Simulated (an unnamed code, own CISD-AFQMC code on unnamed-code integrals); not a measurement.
AlF, SMILES `[F][Al]` (excited triplet) (charge 0, multiplicity 3). This triplet is an excited state, 3.28 eV above the relaxed singlet at the level composite: frozen-core CCSD(T) with HF/cc-pV5Z and the correlation energy extrapolated as X^-3 from cc-pVQZ and cc-pV5Z, plus CCSDT(Q) minus CCSD(T) in cc-pVTZ // B3LYP-D3(BJ)/def2-TZVP (unnamed code).

Cartesian coordinates (Å):
SMILES: [Al][F]
```xyz
2

F      0.8327     0.0000     0.0000
Al    -0.8327     0.0000     0.0000
```
Charge 0, spin multiplicity 3.

Frozen-core energies in cc-pVTZ from the unnamed code at a geometry from B3LYP-D3(BJ)/def2-TZVP; the HF reference has <S^2> = 2.00 and the T1 diagnostic is 0.016.

```json
[
 {"level": "HF", "energy (Ha)": "-341.38338"},
 {"level": "MP2", "energy (Ha)": "-341.66830"},
 {"level": "CCSD", "energy (Ha)": "-341.66971"},
 {"level": "CCSD(T)", "energy (Ha)": "-341.67829"}
]
```

Estimate the energies of CCSDT, phaseless AFQMC, CISD trial (own CISD-AFQMC code on the unnamed code integrals; ±0.22 mHa) and CCSDT(Q), and give each level's difference from CCSDT(Q).


```tsv
level	energy (Ha)	difference from CCSDT(Q) (mHa)
MP2	-341.66830	10.50
CCSD	-341.66971	9.09
CCSD(T)	-341.67829	0.51
CCSDT	-341.67849	0.31
phaseless AFQMC, CISD trial (own CISD-AFQMC code on the unnamed code integrals; ±0.22 mHa)	-341.67861	0.19
CCSDT(Q)	-341.67880	0.00
```
